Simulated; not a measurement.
C2H2 (SMILES [C]=C) moved off its minimum; all values from the program, cores frozen in correlated methods.
(charge 0, multiplicity 1)
```xyz
4

C     -0.4360     0.0041     0.3443
C      0.8767    -0.1044    -0.3221
H     -0.5829     0.6923     1.0109
H     -1.2357    -0.4262    -0.2197
```

```
level                largest force (eV/Å)  on atom  rms difference from CCSD(T)/aug-cc-pVTZ (eV/Å)  dipole (D)
-------------------  --------------------  -------  ----------------------------------------------  ----------
HF/def2-TZVPP                       11.96       C1                                           0.796        1.89
PBE/def2-TZVPP                      10.83       C1                                           0.240        1.93
r2SCAN/def2-TZVPP                   11.06       C1                                           0.350        1.95
B3LYP/def2-TZVPP                    10.99       C1                                           0.338        1.90
wB97M-V/def2-TZVPP                  11.28       C1                                           0.474        1.85
MP2/aug-cc-pVTZ                     10.49       C1                                           0.140        1.88
CCSD(T)/aug-cc-pVTZ                 10.28       C1                                           0.000        1.85
```

The differences count from one level among others, with limits of its own. Forces at CCSD(T)/aug-cc-pVTZ (eV/Å):

```
atom      Fx      Fy      Fz
----  ------  ------  ------
C1     6.770  -3.621  -6.830
C2    -5.298   0.287   2.841
H3    -0.904   3.811   4.151
H4    -0.568  -0.477  -0.162
```

Doubts at one or more of the structures used: a restricted determinant that unrestricted orbitals would lower (MP2/aug-cc-pVTZ, CCSD(T)/aug-cc-pVTZ).
